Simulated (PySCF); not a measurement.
Gas-phase reaction: AlH₃.NH₃ + 2 N → AlH₃ + 3 NH

Computed with PySCF (xtb for GFN2) and rigid-rotor harmonic-oscillator thermochemistry at 1 bar. † marks an energy on the PBE0/def2-TZVP geometry and frequencies; other levels use their own. MP2 freezes the core. 6-31G* has spherical d functions here. Open shells (unrestricted): N (multiplicity 4), NH (multiplicity 3); the rest are closed-shell singlets. GFN2 has no spin-polarisation term. B3LYP is the form with VWN-RPA correlation. Adducts (AlH₃.NH₃) have no counterpoise correction, and HF, PBE, BLYP, B3LYP and PBE0 lack dispersion. AlH₃.NH₃, AlH₃: computed as isolated molecules; such fragments, hydroxides, amides, oligomers or adducts are transient or little studied in the gas. MP2 isn't extrapolated to the basis-set limit; its ΔH°(298 K) is 352.4 kJ in def2-SVP and 331.7 kJ in def2-TZVPP. The harmonic model lacks anharmonicity and excited electronic states, which grow with temperature; levels with a mode under 35 cm⁻¹ are left out.

ΔH° and ΔS° at 298 K: B3LYP/def2-TZVP† 232 kJ, 174 J/K; BLYP/def2-TZVP† 208 kJ, 174 J/K; GFN2-xTB 175 kJ, 162 J/K; HF/6-31G* 286 kJ, 174 J/K; MP2/def2-SVP† 352 kJ, 174 J/K; MP2/def2-TZVPP† 332 kJ, 174 J/K.

Task: With the heat capacities included, give log10 K (1 bar) at 500, 1000, 1400, 1600, 2000 K from B3LYP/def2-TZVP†, BLYP/def2-TZVP†, GFN2-xTB, HF/6-31G*, MP2/def2-SVP†, MP2/def2-TZVPP†.

Result: 
| T (K) | B3LYP/def2-TZVP† | BLYP/def2-TZVP† | GFN2-xTB | HF/6-31G* | MP2/def2-SVP† | MP2/def2-TZVPP† |
|---|---|---|---|---|---|---|
| 500 | -15.1 | -12.6 | -9.9 | -20.8 | -27.7 | -25.5 |
| 1000 | -3.0 | -1.8 | -0.9 | -5.9 | -9.3 | -8.3 |
| 1400 | 0.3 | 1.2 | 1.6 | -1.7 | -4.2 | -3.4 |
| 1600 | 1.3 | 2.1 | 2.3 | -0.4 | -2.7 | -2.0 |
| 2000 | 2.6 | 3.3 | 3.2 | 1.3 | -0.5 | 0.0 |
